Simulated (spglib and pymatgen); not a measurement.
Simulated powder pattern, Co Kα, λ = 1.79026 Å (kinematic, ideal powder, no thermal factors, no anomalous dispersion; the 14 strongest lines at most, above 1 %, up to 2θ = 90°):

| 2θ (°) | I/Imax (%) |
|---|---|
| 22.52 | 98 |
| 22.81 | 100 |
| 36.02 | 20 |
| 39.37 | 33 |
| 39.88 | 30 |
| 40.05 | 78 |
| 45.98 | 41 |
| 46.59 | 18 |
| 51.93 | 39 |
| 52.34 | 26 |
| 61.98 | 17 |
| 62.59 | 13 |
| 63.08 | 15 |
| 72.31 | 23 |

Q: Which structure gives this pattern?
A) Na2RuO3, C2/c (No. 15), a = 5.4965 Å, b = 9.4885 Å, c = 10.8791 Å, α = γ = 90.00°, β = 99.85°
B) Na4H6Ru, R-3c, hexagonal axes (No. 167), a = b = 9.0544 Å, c = 11.2973 Å, α = β = 90.00°, γ = 120.00°
C) Li4H6Ru, R-3c, hexagonal axes (No. 167), a = b = 8.0898 Å, c = 9.8599 Å, α = β = 90.00°, γ = 120.00°
D) Na(RuO2)2, Pnma (No. 62), a = 9.3898 Å, b = 2.7785 Å, c = 11.1677 Å, α = β = γ = 90.00°

A: B, Na4H6Ru, R-3c, hexagonal axes (No. 167), a = b = 9.0544 Å, c = 11.2973 Å, α = β = 90.00°, γ = 120.00°

Other candidates: Na(RuO2)2, DFT-relaxed, Materials Project mp-1193175; Li4H6Ru, DFT-relaxed, Materials Project mp-642847; Na2RuO3, DFT-relaxed, Materials Project mp-556058.

Coordinates from mp-643001 of the Materials Project (computed, not measured). (spglib and pymatgen; tolerance 0.01 Å.)
